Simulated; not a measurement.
Consider the energy of one form of TaN over another. The value is E(A) − E(B), in meV per atom.

A: TaN (Pm-3m), 6 atoms in the cell; this is a cell whose start was taken from, or built on, an entry of a structure database, and that this text hasn't matched to a measured one; metallic (partly filled levels) with PBE, k-point mesh 8×8×8 on the run's own vectors.
```yaml
crystal:
  lattice:
    - [4.24954, 0.00000, 0.00000]
    - [0.00000, 4.24954, 0.00000]
    - [0.00000, 0.00000, 4.24954]
  atoms:
    - { symbol: Ta, position: [0.50000, 0.00000, 0.00000] }
    - { symbol: Ta, position: [0.00000, 0.50000, 0.00000] }
    - { symbol: Ta, position: [0.00000, 0.00000, 0.50000] }
    - { symbol: N, position: [0.00000, 0.50000, 0.50000] }
    - { symbol: N, position: [0.50000, 0.50000, 0.00000] }
    - { symbol: N, position: [0.50000, 0.00000, 0.50000] }
```

B: TaN (P-6m2), 2 atoms in the cell; this is a cell whose start was taken from, or built on, an entry of a structure database, and that this text hasn't matched to a measured one; metallic (partly filled levels) with PBE, k-point mesh 12×18×18 on the run's own vectors.
```yaml
crystal:
  lattice:
    - [0.00000, 0.00000, 2.89781]
    - [2.95000, 0.00000, 0.00000]
    - [-1.47500, 2.55478, 0.00000]
  atoms:
    - { symbol: Ta, position: [0.50000, 0.00000, 0.00000] }
    - { symbol: N, position: [0.00000, 0.66667, 0.33333] }
```

Computed with an electronic-structure code (plane waves, PAW), the program's default PAW set, cutoff 420 eV, 500 eV for r2SCAN. The structures are at rest with PBE; other levels are single points on them. Neutral cells; Fermi-Dirac smearing of at most 0.05 eV in the solids, energies taken to zero width. The lattices are those relaxed with PBE, so at other levels the solids can be strained, which adds to the spread. A dispersion term (D3(BJ), or D4 for r2SCAN) was computed beside these levels and is taken off wherever the name lacks it. The PAW files were made for PBE and serve at the other functionals too. Space groups of crystals are read within 0.01 Å. No zero-point or thermal terms. Cells are local rest points, mostly with their start's symmetry. Spin-orbit coupling is left out. No phonons were computed, so the higher form may be unstable once its symmetry is let go.

Q: What value does r2SCAN give?

A: 502 meV/atom for A less B, so TaN (P-6m2) (B) lies lower.

Q: List the value at the remaining levels and say how far they part.

A: 
| Functional | value (meV/atom) | less r2SCAN |
|---|---|---|
| PBE | 436 | -66 |

The levels shown span 66 meV/atom, from PBE (436) to r2SCAN (502).

The program is a first-principles code.
